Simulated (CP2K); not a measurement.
A user runs CP2K on Li2Mg (Cmcm, 6 atoms in the cell) and asks whether the run is sound. The aim is a self-consistent single point with DFT PBEsol, GPW, DZVP-MOLOPT-PBE-GTH basis, GTH-PBE potentials (POTENTIAL_UZH).

Cell that was meant: a = 5.2992 Å, b = 5.2992 Å, c = 5.0708 Å, α = 90.00°, β = 90.00°, γ = 59.50°.

Part of the input:

```
      REL_CUTOFF 60
      NGRIDS 5
    &END MGRID
    &POISSON
      PERIODIC NONE
      POISSON_SOLVER MT
    &END POISSON
    &SCF
      SCF_GUESS ATOMIC
      EPS_SCF 1E-6
```

Log, with long lists cut:

```
 GLOBAL| Method name                                                        CP2K
   [... lines left out ...]
 *** sections &CELL and &POISSON do not match                             ***

 Extrapolation method: initial_guess

 Number of electrons:                                                         32
 Number of occupied orbitals:                                                 16
 Number of molecular orbitals:                                                22

 Number of orbital functions:                                                 42
 Number of independent orbital functions:                                     42
 SCF WAVEFUNCTION OPTIMIZATION

  Step     Update method      Time    Convergence         Total energy    Change
     1 NoMix/Diag. 0.30E+00      -     0.56153432      -154.9873412098 -1.55E+02
     2 Broy./Diag. 0.30E+00      -     0.02489749      -153.2731018955  1.71E+00
     3 Broy./Diag. 0.30E+00      -     0.05581181      -154.6059837739 -1.33E+00
     4 Broy./Diag. 0.30E+00      -     0.01621824      -154.7784791862 -1.72E-01
     5 Broy./Diag. 0.30E+00      -     0.00586739      -154.5871598702  1.91E-01
     6 Broy./Diag. 0.30E+00      -     0.00397927      -154.5515301247  3.56E-02
   [... 3 lines left out ...]
    10 Broy./Diag. 0.30E+00      -     0.00002757      -154.5476763915 -3.27E-05
    11 Broy./Diag. 0.30E+00      -     0.00000371      -154.5477150158 -3.86E-05
    12 Broy./Diag. 0.30E+00      -     0.00000283      -154.5477298866 -1.49E-05
    13 Broy./Diag. 0.30E+00      -     0.00000032      -154.5477277065  2.18E-06
  *** SCF run converged in    13 steps ***

  Overlap energy of the core charge distribution:               0.00000000000000
  Self energy of the core charge distribution:               -318.20595960306235
  Core Hamiltonian energy:                                     88.93192617592337
  Hartree energy:                                              98.89049940115346
  Exchange-correlation energy:                                -24.16472233620034
  Smearing free energy correction:                              0.00052865405209
  Fermi energy:                                                 0.06037162782119

  Total energy:                                              -154.54772770654236

 ENERGY| Total FORCE_EVAL ( QS ) energy [hartree]           -154.547726327517154

   [... lines left out ...]
 STRESS|                        x                   y                   z
 STRESS|      x       -1.14632717765E+07  -2.82224950440E+05  -3.85730441088E-09
 STRESS|      y       -2.82224950440E+05  -1.11307245952E+07  -1.80026382713E-09
 STRESS|      z       -3.85730441088E-09  -1.80026382713E-09  -1.14667895600E+07
 STRESS| 1/3 Trace                                            -1.13535953106E+07
```

Question: Can these results be used? Check the input.

Answer: The run is not sound. The fault is a Poisson solver that does not fit the cell's periodicity. The periodicity of the electrostatics has to match that of the cell. To fix it, match the two. The run converged in 13 iterations without an error; against the sound input the free energy goes up by 6.65 eV/atom, the pressure goes from 0.25 to -1135 GPa and the largest force goes from 0.144 to 4.774 eV/Å. The full log also holds: “WARNING in pw_env_methods.F:755 :: The selected periodicities in the  sections &CELL and &POISSON do not match”.

An input that runs soundly differs in these lines (not the only fix; some lines may just follow from the change or write a value another way):
```diff
-    &POISSON
-      PERIODIC NONE
-      POISSON_SOLVER MT
-    &END POISSON
```

With that input, the run converged in 11 iterations: free energy E − TS -4245.3528 eV; Fermi level (on the code's own zero) 2.16 eV; pressure 0.25 GPa; largest force (vector length) 0.144 eV/Å (DFT PBEsol, GPW, DZVP-MOLOPT-PBE-GTH basis, GTH-PBE potentials (POTENTIAL_UZH)).

On the sound input: the starting cell comes from a database of computed structures (which also holds hypothetical and non-ambient phases and stackings), without a prior relaxation at this level. Values carry the incompleteness of an atom-centred basis. The potentials were made for another functional than the one used.
